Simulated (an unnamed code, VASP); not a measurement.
# Cross-check of AsN between VASP and the unnamed code

One calculation is typed for both programs; each brings its own data sets. How far apart do they land? Of the first pair: The structure shown is the start of the unnamed-code relaxation below; VASP solves that cell, so the two are compared at the walk's first step.

Program: the unnamed code. Level of theory: plane waves, with VASP 6.6.1 beside it; PBE. Results are calculated unless marked as measured.

### 1. The starting structure

The cell holds 2 atoms: 1 As and 1 N. Its edges and angles: a = 3.157 Å, b = 3.157 Å, c = 25.879 Å, α = 90.0°, β = 90.0°, γ = 60.0°. Vacuum lies along c. The height across the vacuum is the one that the program set for its solve, not the one typed.

As a file:

```cif
data_structure
_symmetry_space_group_name_H-M 'P 1'
_symmetry_Int_Tables_number 1
_cell_length_a 3.1569
_cell_length_b 3.1569
_cell_length_c 25.8793
_cell_angle_alpha 90.000
_cell_angle_beta 90.000
_cell_angle_gamma 60.000
_cell_volume 223.36
loop_
_atom_site_label
_atom_site_type_symbol
_atom_site_fract_x
_atom_site_fract_y
_atom_site_fract_z
_atom_site_occupancy
As1 As 0.66667 0.66667 0.35266 1
N2 N 0.00000 0.00000 0.31249 1
```

### 2. The unnamed code: relaxation, PBE

The unnamed code runs on its default PAW (the set named soft_2) files.

The two programs are compared at the cell with which this relaxation starts, whose forces are those of its first step.

File input.yaml:

```yaml
crystal:
  lattice:
    - [3.15693449, 0.0, 0.0]
    - [1.57846725, 2.73398547, 0.0]
    - [0.0, 0.0, 17.21363121]
  atoms:
    - { symbol: As, position: [0.66666667, 0.66666667, 0.53019821] }
    - { symbol: "N", position: [0.0, 0.0, 0.46980179] }
  periodic: [true, true, false]
kpoints:
  mp_grid: { grid: [10, 10, 1] }
scf:
  occupations: { method: fermi_dirac, width: 0.05 }
hamiltonian:
  xc: pbe
  pseudopotentials: { kind: paw }
output:
  forces: true
  stress: true
relax:
  f_tol: 0.02
  max_steps: 50
  cell: {}
```

Started as:

```sh
dft run input.yaml --threads 4 --pin off --max-ram 8192MiB --backend cpu --events-out ev --progress --plain --runs-dir out
```

Numbers of over 12 decimals in the logs are rounded to 6 here.

The log of the run:

```text
Warning: crystal.periodic: the lattice vector that does not repeat stood 0.000° off the slab's normal, 17.214 Å along it as the deck builds it. The run solves the slab on a vector along the normal, 25.879 Å long, with every atom where it was (on the deck's vector they left 16.17 Å outside them, and the widest stretch free of ions among them is 1.04 Å). A fractional position that the run reports is one of the run's ce [...]
crystal.periodic: the lattice vector that does not repeat stood 0.000° off the slab's normal, 17.214 Å along it as the deck builds it. The run solves the slab on a vector along the normal, 25.879 Å long, with every atom where it was (on the deck's vector they left 16.17 Å outside them, and the widest stretch free of ions among them is 1.04 Å). A fractional position that the run reports is one of the run's cell, which [...]
Engine: dft, x86_64-unknown-linux-gnu
Pseudopotentials: kind: paw
Pseudopotential: As, paw, valence charge 15, recommended cutoff 420 eV (normal), As.paw
Pseudopotential: N, paw, valence charge 5, recommended cutoff 420 eV (normal), N.paw
Functional definition: PBE
  parameter kappa = 0.804
  parameter beta = 0.066725
  exchange = pbe_x(kappa = kappa, mu = beta*pi^2/3)
  correlation = pbe_c(beta = beta)
Crystal: 2 atoms, lattice volume = 223.364 Å³
Basis set: ecut = 420 eV, 4311 PW (Γ), exchange–correlation on 48×48×360 points (8 copies of the dense FFT grid, shifted against one another)
Bands: 14, of which v1, the nominal top of the filled ones, is band 10 counted from 1 (9 counted from 0)
Symmetry: 6 space group operations
Space group: P3m1 (ITA 156), of the structure as read, at distance tolerance 6.1e-5 Å
k-points: 14 of 100 (time reversal used)
Non-local potential: As, projectors of the file, l = 0: 2, l = 1: 2, l = 2: 3, l = 3: 1
Non-local potential: N, projectors of the file, l = 0: 2, l = 1: 2, l = 2: 1
PAW form: soft (Blöchl's): semilocal exchange-correlation on the pseudo side does not see the compensation charge
PAW one-centre angular grid: As, 590 points (default); XC on 64 Gauss nodes
PAW one-centre angular grid: N, 110 points (default); XC on 64 Gauss nodes
Initial density: superposition of atomic densities (neutral atoms: chi_scale 0, normalization atom), corrected by the library's trained network
Initial wavefunctions: pseudopotential atomic-orbital guess
Functional: x = pbe(κ = 0.804, μ = 0.219515), c = pbe(β = 0.066725)
SCF iter   1: F=—  HF=-5238.526584 eV  |F-HF|=—  |Δ(HF+E_count)|=         —  Δρ=2.18e-3  dr2=1.10e-2  ethr=1.77e-3  ⟨swp⟩=9.8  Hψ=1507  notcnv=0
preconditioner: auto → none  [insulator: Δε(μ)=1.660 eV  Ē_g=10.972 eV  σ=0.050 eV  W_gap=1.00  n_scr=14 (ndim 8)  ℏωp=7.9 eV  f_vac=0.812  D(μ)=0.00/eV (n_scr^D=0)  ε∞_Penn≈1.5]
SCF iter   2: F=—  HF=-5238.528699 eV  |F-HF|=—  |Δ(HF+E_count)|=   2.12e-3  Δρ=2.07e-3  dr2=2.36e-2  ethr=5.50e-5  ⟨swp⟩=3.4  Hψ=549  notcnv=0
[...]
SCF iter   4: F=—  HF=-5238.863496 eV  |F-HF|=—  |Δ(HF+E_count)|=   1.73e-5  Δρ=2.22e-5  dr2=4.10e-7  ethr=4.82e-8  ⟨swp⟩=3.3  Hψ=328  notcnv=0
SCF iter   5: F=-5238.863497 eV  HF=-5238.863497 eV  |F-HF|=3.07e-9  |Δ(HF+E_count)|=   1.98e-7  Δρ=2.90e-6  dr2=1.06e-8  ethr=1.00e-9  ⟨swp⟩=6.8  Hψ=819  notcnv=0
SCF 5 converged in 5 iterations: F = -5238.863497 eV  dr2 = 1.06e-8
relax step   5: F+E_penalty+E_count = -5238.86349661 eV  Δ(F+E_penalty+E_count) = -8.823e-4 eV  max|allowed force component| = 1.010e-3 eV/Å  Δτ_max = 0.0012 Å  P = -0.035 N/m  Ω = 197.526 Å³  energy of the carried Pulay correction = +7.063e-3 eV  fix = [c, alpha, beta]  reactions: c -0.000 N/m  (5 SCF iters, dr2 threshold 2.00e-7 eV, accepted)
[...]
relax step   6: F+E_penalty+E_count = -5238.85982363 eV  Δ(F+E_penalty+E_count) = +3.673e-3 eV  max|allowed force component| = 9.489e-4 eV/Å  Δτ_max = 0.0000 Å  P = -0.133 N/m  Ω = 197.526 Å³  fix = [c, alpha, beta]  reactions: c -0.000 N/m  stress off target by 1.33e-1 N/m on what of the cell is left free  SCF on the basis re-selected at this cell (its energy is not comparable with the rows above)  (8 SCF iters)
[...]
relax step   7: F+E_penalty+E_count = -5238.85999830 eV  Δ(F+E_penalty+E_count) = -1.747e-4 eV  max|allowed force component| = 1.075e-4 eV/Å  Δτ_max = 0.0004 Å  P = -0.006 N/m  Ω = 197.141 Å³  energy of the carried Pulay correction = +1.105e-4 eV  fix = [c, alpha, beta]  reactions: c -0.000 N/m  (5 SCF iters, dr2 threshold 3.62e-8 eV, accepted)
[...]
relax step   8: F+E_penalty+E_count = -5238.85989819 eV  Δ(F+E_penalty+E_count) = +1.001e-4 eV  max|allowed force component| = 1.514e-4 eV/Å  Δτ_max = 0.0000 Å  P = -0.008 N/m  Ω = 197.141 Å³  fix = [c, alpha, beta]  reactions: c -0.000 N/m  stress off target by 7.90e-3 N/m on what of the cell is left free  SCF on the basis re-selected at this cell (its energy is not comparable with the rows above)  (6 SCF iters)
basis re-selected at this cell: Δ(F+E_penalty+E_count) = +1.001e-4 eV, ΔP = -0.002 N/m vs the last step (what re-selecting the basis moved, of the pressure what is left beyond the Pulay correction that the steps carried, after the strain that the cell walked since its last selection, with what the two solves' SCF thresholds leave and, on support functions, any second-order correction that the steps lacked; it is no m [...]
SCF converged after 6 iterations
Free energy (F): -5238.859898 eV
Harris-Foulkes:  -5238.859898 eV  (|F-HF|=4.00e-11)
Internal energy: -5238.859898 eV  (E = F + TS)
E sigma→0 (E₀):  -5238.859898 eV
Fermi energy:    -5.612953 eV
--- Per-component energies (eV) ---
  E_band       = -554.411193
  E_kinetic    = 229.926186
  E_local      = -29018.708583  (includes V_loc(G=0)·N_el)
  E_nonlocal   = -623.003660
  E_hartree    = 14399.611350
  E_xc         = -138.264070
  E_vxc        = -154.184401  (∫ρ·V_xc dr)
  E_paw        = -1962.596536  (= ΣΔE_a)
  E_vpaw       = 212.336533  (= ΣTr[D̂ρ^β])
  E_aug_tail   = 0.000094  (compensation charges beyond the density's cutoff)
  E_ewald      = 11874.175320
  E_smearing   = -0.000000  (= −TS)
  E_closure    = 0.000000  (closes the sum)
  Σ components = -5238.859898   (vs F -5238.859898, Δ=0.00e0)
--- Forces (eV/Å), atoms counted from 1 ---
  atom   1  As    -0.00000000    -0.00000000    -0.00015308
  atom   2  N     -0.00000000    -0.00000000     0.00014969
  max |Σ_I F_I| component: 3.39e-6 eV/Å
--- 2D stress c σ (N/m, compression-positive) ---
       -0.007902      -0.000000      -0.000000
       -0.000000      -0.007902      -0.000000
       -0.000000      -0.000000      -0.000000
  P = ½ c Tr σ = -0.0079 N/m
--- Relaxed structure (6 steps of the walk, 6 accepted, 2 SCFs on fresh bases) ---
  F+E_penalty+E_count = -5238.85989819 eV   max|allowed force component| = 1.514e-4 eV/Å   (the final SCF, on the basis selected at the relaxed cell)
  cell:  # Å, volume = 197.1408 Å³
    - [2.965834, -2.712005906767077e-9, 0]
    - [1.482917, 2.568487, 0]
    - [0, 0, 25.879283]
  atoms:
    - { symbol: As, position: [0.666667, 0.666667, 0.350936] }
    - { symbol: N, position: [1.0469725196024996e-18, 1.6438254313773863e-17, 0.314215] }
```

Elapsed: 12 s, on 4 threads of Intel Xeon Platinum 8488C (Sapphire Rapids), shared host; peak memory 0.61 GiB.

In the SCF lines HF is the Harris–Foulkes energy and dr2 the Hartree energy of the density residual, in eV; the loop may stop once dr2 is under the threshold and the program's other checks hold. Hψ counts applications of the Hamiltonian.

### 3. VASP: single point, PBE, start cell, pair 1

The same cell, functional, mesh and smearing now go to VASP, with its own data sets.

Lines of VASP's logs that name or quote its potential files are left out.

File INCAR:

```
SYSTEM = AsN
PREC = Accurate
ENCUT = 520
EDIFF = 1E-06
NELM = 120
ISMEAR = -1
SIGMA = 0.05
LREAL = .FALSE.
ALGO = Normal
GGA = PE
NBANDS = 11
LORBIT = 11
LWAVE = .FALSE.
LCHARG = .FALSE.
ISIF = 2
LDIPOL = .TRUE.
IDIPOL = 3
DIPOL = 0.5 0.5 0.333
LVHAR = .TRUE.
LASPH = .TRUE.
GGA_COMPAT = .FALSE.
EFERMI = MIDGAP
NELMDL = -8
```

File POSCAR:

```
AsN
1.0
    3.1569340000      0.0000000000      0.0000000000
    1.5784670000      2.7339850000      0.0000000000
    0.0000000000      0.0000000000     25.8792830000
As N
1 1
Direct
    0.6666666057      0.6666667886      0.3526618570
    0.9999999390      0.0000001219      0.3124891443
```

File KPOINTS:

```
Automatic mesh
0
Gamma
10 10 1
0 0 0
```

The projector-augmented-wave data sets are As and N (PBE family, release 64).

Started as:

```sh
mpirun -np 1 vasp_std
```

The log of the run:

```text
[banner, memory and clock lines left out]
running    1 mpi-ranks, on    1 nodes
 distrk:  each k-point on    1 cores,    1 groups
 distr:  one band on    1 cores,    1 groups

 POSCAR found type information on POSCAR AsN
 POSCAR found :  2 types and       2 ions
 LDA part: xc-table for (Slater+PW92), standard interpolation
 POSCAR, INCAR and KPOINTS ok, starting setup
 FFT: planning ... GRIDC
 FFT: planning ... GRID_SOFT
 FFT: planning ... GRID
 WAVECAR not read
 entering main loop
       N       E                     dE             d eps       ncg     rms          rms(c)
DAV:   1     0.752930680195E+02    0.75293E+02   -0.30346E+03   308   0.601E+02
DAV:   2    -0.427066258196E+01   -0.79564E+02   -0.69019E+02   542   0.109E+02
DAV:   3    -0.128840827548E+02   -0.86134E+01   -0.85848E+01   458   0.548E+01
DAV:   4    -0.130490580829E+02   -0.16498E+00   -0.16490E+00   430   0.770E+00
DAV:   5    -0.130497641910E+02   -0.70611E-03   -0.70527E-03   464   0.466E-01
DAV:   6    -0.130497667488E+02   -0.25578E-05   -0.25578E-05   441   0.220E-02
DAV:   7    -0.130497667698E+02   -0.20971E-07   -0.20972E-07   487   0.142E-03
DAV:   8    -0.130497667698E+02    0.18190E-11   -0.94146E-11   414   0.471E-05    0.780E+00
DAV:   9    -0.120366701219E+02    0.10131E+01   -0.30463E+01   426   0.232E+01    0.554E+00
DAV:  10    -0.114588461920E+02    0.57782E+00   -0.56053E+00   409   0.100E+01    0.211E+00
DAV:  11    -0.114390441300E+02    0.19802E-01   -0.32923E-01   437   0.395E+00    0.298E-01
DAV:  12    -0.114404472886E+02   -0.14032E-02   -0.74585E-03   429   0.605E-01    0.229E-01
DAV:  13    -0.114414198667E+02   -0.97258E-03   -0.42668E-03   450   0.390E-01    0.646E-02
DAV:  14    -0.114415870845E+02   -0.16722E-03   -0.39729E-04   379   0.123E-01    0.337E-02
DAV:  15    -0.114417248425E+02   -0.13776E-03   -0.11639E-04   364   0.653E-02    0.134E-02
DAV:  16    -0.114419810832E+02   -0.25624E-03   -0.72065E-05   388   0.423E-02    0.778E-03
DAV:  17    -0.114421708528E+02   -0.18977E-03   -0.79422E-05   384   0.370E-02    0.459E-03
DAV:  18    -0.114422139457E+02   -0.43093E-04   -0.82696E-06   426   0.121E-02    0.182E-03
DAV:  19    -0.114422428055E+02   -0.28860E-04   -0.37159E-06   416   0.656E-03    0.136E-03
DAV:  20    -0.114422559855E+02   -0.13180E-04   -0.48221E-07   362   0.290E-03    0.924E-04
DAV:  21    -0.114422632484E+02   -0.72629E-05   -0.45225E-07   399   0.216E-03    0.505E-04
DAV:  22    -0.114422658681E+02   -0.26197E-05   -0.55646E-08   375   0.828E-04    0.203E-04
DAV:  23    -0.114422671890E+02   -0.13209E-05   -0.38110E-08   321   0.575E-04    0.233E-04
DAV:  24    -0.114422675290E+02   -0.34002E-06   -0.76443E-09   314   0.302E-04
   1 F= -.11442268E+02 E0= -.11442268E+02  d E =-.205909E-07
```

(Part 1 of 2 ends here.)

[Lines on the potential files, build, host, timing and source positions are cut from VASP's logs without a mark.]

[Logs are printed without paths, hosts, clocks, repeated set-up lines and the standing remarks that a program may print on its own settings, such as how far it seeks lower states.]

[Hosts, paths, dates, database ids (printed as entryN), source tags and the programs' standing remarks are cut or masked in the printed files.]

[VASP runs that did not converge can be left out without a line of their own.]
